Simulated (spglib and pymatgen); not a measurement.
## VCo₂Ni in R-3m

```cif
data_Co18Ni9V9
_chemical_formula_sum 'V9 Co18 Ni9'
_space_group_name_H-M_alt 'R-3m :H'
_space_group_IT_number 166
_space_group_name_Hall '-R 3 2"'
_cell_length_a 5.01274
_cell_length_b 5.01274
_cell_length_c 18.12511
_cell_angle_alpha 90.000
_cell_angle_beta 90.000
_cell_angle_gamma 120.000
loop_
_atom_site_label
_atom_site_type_symbol
_atom_site_symmetry_multiplicity
_atom_site_Wyckoff_symbol
_atom_site_fract_x
_atom_site_fract_y
_atom_site_fract_z
_atom_site_occupancy
V1 V 3 a 0.00000 0.00000 0.00000 1
V2 V 6 c 0.00000 0.00000 0.21621 1
Co1 Co 18 h 0.17042 0.34083 0.11107 1
Ni1 Ni 9 e 0.00000 0.50000 0.00000 1
```

**Question.** Decompose the zone-centre vibrations into irreducible representations and say which are IR or Raman active.

**Answer.** Point group -3m, 12 atoms in the primitive cell, 36 modes. Γ = 3A1g + A2g + 4Eg + 2A1u + 6A2u + 8Eu. Acoustic: A2u + Eu. IR active: 5A2u + 7Eu. Raman active: 3A1g + 4Eg. Silent: A2g + 2A1u. (Labels as in phonopy's character tables, standard setting.)

Structure: Materials Project mp-1102168, relaxed with DFT. Worked out with spglib and pymatgen to 0.01 Å.
